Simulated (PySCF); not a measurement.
Gas-phase reaction: 2 CrO₂F₂ + 3 O₂ ⇌ 2 CrO₃ + 4 FO

Computed with PySCF and rigid-rotor harmonic-oscillator thermochemistry at 1 bar. † marks an energy on the PBE0/def2-TZVP geometry and frequencies. Open shells (unrestricted): O₂ (multiplicity 3), FO (multiplicity 2); the rest are closed-shell singlets. Spin-orbit splitting is ignored; it lowers the true energy and changes the entropy of FO. B3LYP is the form with VWN-RPA correlation. Strong static correlation: CrO₃.

B3LYP/def2-TZVP† gives ΔH°(298 K) = 1544 kJ.

Problem. What do HF/def2-TZVP†, PBE0/def2-SVP†, ωB97M-V/def2-TZVP† give?

Solution. HF/def2-TZVP†: 1512 kJ; PBE0/def2-SVP†: 1581 kJ; ωB97M-V/def2-TZVP†: 1554 kJ. For scale, ΔH°(298 K) is 1544 kJ at this level, 1554 kJ at ωB97M-V/def2-TZVP†, and runs from 1511 to 1763 kJ over the 20 levels computed.
